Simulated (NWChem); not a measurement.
# C2H3AlF2; SMILES [Al]([F])([CH]=C)[F]

```xyz
8

Al    -0.0421     0.4761     0.0000
F     -0.9707     1.8477     0.0000
F      1.6032     0.6819     0.0000
C     -0.7692    -1.2998     0.0000
C      0.0499    -2.3637     0.0000
H     -1.8506    -1.4889     0.0000
H     -0.3264    -3.3947     0.0000
H      1.1415    -2.2586     0.0000
```
Atoms are numbered in this order, from 1.

Results from NWChem. Pople sets run with spherical d functions. Coordinates come from a PBE0/def2-SVP optimisation. Atomic charges in e: unrestrained fits to the electrostatic potential beside Mulliken populations; buried atoms are poorly determined by the fit.

For level B3LYP/def2-SVP:

ESP Al1: 1.18
Mulliken Al1: 0.98
Mulliken F2: -0.39
Mulliken F3: -0.40
ESP C4: -0.55
Mulliken C4: -0.30
Mulliken C5: 0.00

Problem. Estimate the same quantities for level Hartree-Fock/6-31G*.

Solution. The ESP Al1 is 1.36 and the Mulliken Al1 comes out as 1.40. The Mulliken F2 comes out as -0.60 and the Mulliken F3 comes out as -0.61. The ESP C4 comes out as -0.66 and the Mulliken C4 is -0.44. The Mulliken C5 comes out as -0.33.
